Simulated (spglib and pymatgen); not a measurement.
Given:

```cif
data_H2Cs2F4
_chemical_formula_sum 'Cs2 H2 F4'
_space_group_name_H-M_alt 'P 1'
_space_group_IT_number 1
_cell_length_a 5.81420
_cell_length_b 5.81420
_cell_length_c 5.81420
_cell_angle_alpha 116.574
_cell_angle_beta 116.574
_cell_angle_gamma 96.043
loop_
_space_group_symop_operation_xyz
  'x, y, z'
loop_
_atom_site_label
_atom_site_type_symbol
_atom_site_fract_x
_atom_site_fract_y
_atom_site_fract_z
_atom_site_occupancy
Cs1 Cs 0.75000 0.75000 0.00000 1
Cs2 Cs 0.25000 0.25000 0.00000 1
H1 H 0.50000 0.00000 0.50000 1
H2 H 0.00000 0.50000 0.50000 1
F1 F 0.36801 0.86801 0.23602 1
F2 F 0.63199 0.13199 0.76398 1
F3 F 0.86801 0.63199 0.50000 1
F4 F 0.13199 0.36801 0.50000 1
```

Problem. Find the space group, the conventional cell and the occupied Wyckoff positions.

Solution. Tetragonal, point group 4/mmm, Pearson symbol tI16; the primitive cell holds 8 atoms. Sites, in one of the equivalent choices of origin:

Space group I4/mcm (No. 140); a = 6.1126 Å, b = 6.1126 Å, c = 7.7777 Å, α = 90.00°, β = 90.00°, γ = 90.00°

```
atom  site  symmetry       x       y       z
----  ----  --------  ------  ------  ------
Cs      4a       422  0.0000  0.0000  0.2500
H       4d      m.mm  0.0000  0.5000  0.0000
F       8h      m.2m  0.3680  0.1320  0.0000
```

Structure: Materials Project mp-24668, relaxed with DFT. Analysis: spglib and pymatgen, 0.01 Å.
